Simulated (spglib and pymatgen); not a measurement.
## Ba$_{2}$CeSnO$_{6}$: one structure

```
CELL_PARAMETERS angstrom
      0.00000     4.32949     4.32949
      4.32949     0.00000     4.32949
      4.32949     4.32949     0.00000
ATOMIC_POSITIONS crystal
  Ba 0.25000 0.25000 0.25000
  Ba 0.75000 0.75000 0.75000
  Ce 0.00000 0.00000 0.00000
  Sn 0.50000 0.50000 0.50000
  O  0.74213 0.25787 0.25787
  O  0.25787 0.74213 0.74213
  O  0.25787 0.74213 0.25787
  O  0.74213 0.25787 0.74213
  O  0.25787 0.25787 0.74213
  O  0.74213 0.74213 0.25787
```

Q: Give the reciprocal lattice vectors (with 2π) and the volume of the Brillouin zone.

A: rows in 1/Å:
```
-0.7256   0.7256   0.7256
 0.7256  -0.7256   0.7256
 0.7256   0.7256  -0.7256
```

Zone volume 1.528 Å⁻³.

Q: How many irreducible k-points remain of a Γ-centred 7×7×7 mesh, with time reversal?

A: 20 of 343.

The structure is the DFT-relaxed one (GGA, GGA+U or r2SCAN) of Materials Project entry mp-1521094. (spglib and pymatgen; tolerance 0.01 Å.)
